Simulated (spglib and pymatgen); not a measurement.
Simulated powder pattern, Cu Kα, λ = 1.54184 Å (kinematic, ideal powder, no thermal factors, no anomalous dispersion; the 14 strongest lines at most, above 1 %, up to 2θ = 90°):

```csv
2θ (°),I/Imax (%)
22.57,100
22.62,73
23.43,31
23.60,21
24.65,88
25.34,36
26.52,24
28.27,57
28.90,31
33.76,29
39.08,45
41.52,25
47.71,24
47.89,21
```

Task: Which structure gives this pattern?
(A) Cs12Sn2As6O, P-3m1 (No. 164), a = b = 12.4148 Å, c = 6.4323 Å, α = β = 90.00°, γ = 120.00°
(B) CsAsOF4, P2₁/c (No. 14), a = 5.1226 Å, b = 6.4802 Å, c = 14.1365 Å, α = γ = 90.00°, β = 96.10°
(C) Cs2As2OF10, P2₁/m (No. 11), a = 5.7052 Å, b = 10.9270 Å, c = 9.3913 Å, α = γ = 90.00°, β = 105.29°
(D) CsSO3F, P2₁/c (No. 14), a = 7.9082 Å, b = 8.2836 Å, c = 8.2128 Å, α = γ = 90.00°, β = 114.16°

Result: B, CsAsOF4, P2₁/c (No. 14), a = 5.1226 Å, b = 6.4802 Å, c = 14.1365 Å, α = γ = 90.00°, β = 96.10°

Other candidates: CsSO3F, DFT-relaxed, Materials Project mp-622195; Cs2As2OF10, DFT-relaxed, Materials Project mp-557115; Cs12Sn2As6O, DFT-relaxed, Materials Project mp-1226383.

The structure is the DFT-relaxed one (GGA, GGA+U or r2SCAN) of Materials Project entry mp-562403. Analysis: spglib and pymatgen, 0.01 Å.
